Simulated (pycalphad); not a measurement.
Source of the numbers: pycalphad with the COST 507 light-alloy database (1999); pressure 1 atm. No gas phase is included, though pure Mg would boil below 1650 K. These are 1990s assessments: newer ones move some temperatures and phases. Kinetics are ignored, which matters at the lower temperatures.

## Al-1Mg-9.59Mn (at.%): equilibrium cooling sequence

```json
[
 {"T (K)": "1161.7", "phases above": "LIQUID", "phases below": "AL4MN + LIQUID"},
 {"T (K)": "971.9", "phases above": "AL4MN + LIQUID", "phases below": "AL4MN + AL6MN + LIQUID"},
 {"T (K)": "968.8", "phases above": "AL4MN + AL6MN + LIQUID", "phases below": "AL6MN + LIQUID"},
 {"T (K)": "918.2", "phases above": "AL6MN + LIQUID", "phases below": "AL6MN + FCC_A1 + LIQUID"},
 {"T (K)": "888.7", "phases above": "AL6MN + FCC_A1 + LIQUID", "phases below": "AL6MN + FCC_A1"},
 {"T (K)": "446.9", "phases above": "AL6MN + FCC_A1", "phases below": "AL6MN + ALMG_BETA + FCC_A1"},
 {"T (K)": "440.1", "phases above": "AL6MN + ALMG_BETA + FCC_A1", "phases below": "AL12MN + AL6MN + ALMG_BETA"}
]
```

Changes were sought between steps of 25 K, so a narrower field can be missed.

Database names, with the compositions (at.%) that they take in these runs: AL4MN: Al 80 Mn 20; AL6MN: Al 86 Mn 14; AL12MN: Al 92 Mn 8; ALMG_BETA: Al 61 Mg 39. FCC_A1 is fcc.
